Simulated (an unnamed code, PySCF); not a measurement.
Dimer: CH5NSe (SMILES C[Se]N) (first 8 atoms) with CH4 (SMILES C); geometry from B3LYP-D3(BJ)/def2-TZVP, rigid monomers moved along the line of their centres of mass till N3···H13 is 2.53 Å.
(charge 0, multiplicity 1):
```json
[
 {"atom": "C", "x (Å)": "-1.5147", "y (Å)": "-0.5755", "z (Å)": "-0.8686"},
 {"atom": "Se", "x (Å)": "-1.0160", "y (Å)": "-0.3729", "z (Å)": "1.0252"},
 {"atom": "N", "x (Å)": "0.7173", "y (Å)": "-1.0390", "z (Å)": "1.0469"},
 {"atom": "H", "x (Å)": "-1.4872", "y (Å)": "-1.6245", "z (Å)": "-1.1563"},
 {"atom": "H", "x (Å)": "-2.5343", "y (Å)": "-0.2007", "z (Å)": "-0.9625"},
 {"atom": "H", "x (Å)": "-0.8530", "y (Å)": "0.0149", "z (Å)": "-1.4988"},
 {"atom": "H", "x (Å)": "0.7408", "y (Å)": "-2.0110", "z (Å)": "0.7644"},
 {"atom": "H", "x (Å)": "1.3270", "y (Å)": "-0.4958", "z (Å)": "0.4482"},
 {"atom": "C", "x (Å)": "-0.0066", "y (Å)": "-0.0713", "z (Å)": "4.3205"},
 {"atom": "H", "x (Å)": "-0.2649", "y (Å)": "0.9623", "z (Å)": "4.0923"},
 {"atom": "H", "x (Å)": "0.5468", "y (Å)": "-0.1084", "z (Å)": "5.2586"},
 {"atom": "H", "x (Å)": "-0.9199", "y (Å)": "-0.6579", "z (Å)": "4.4146"},
 {"atom": "H", "x (Å)": "0.6019", "y (Å)": "-0.4779", "z (Å)": "3.5142"}
]
```

Counterpoise-corrected where a basis set is named; no monomer relaxation. Rows marked so take none.

Rows in 6-31G* carry no dispersion term and start afresh at each structure (6-31G* with six Cartesian d functions); the Pople sets are all-electron and without relativity. MP2/6-31G* freezes PySCF's default core, which leaves 3d correlated.

Codes used: unnamed code (Gaussian orbitals); PySCF for 6-31G* rows, the dispersion terms.

Question: One of these levels gives 0.75 kcal/mol for the interaction energy. Which?
A. r2SCAN/def2-TZVPPD
B. MP2/6-31G*
C. PBE-D3(BJ)/def2-TZVPPD
D. HF/6-31G* (no counterpoise)

Answer: B, MP2/6-31G*. The others give 1.49 (HF/6-31G* (no counterpoise)), -0.83 (PBE-D3(BJ)/def2-TZVPPD), -0.09 (r2SCAN/def2-TZVPPD)

The unnamed code is a first-principles code.
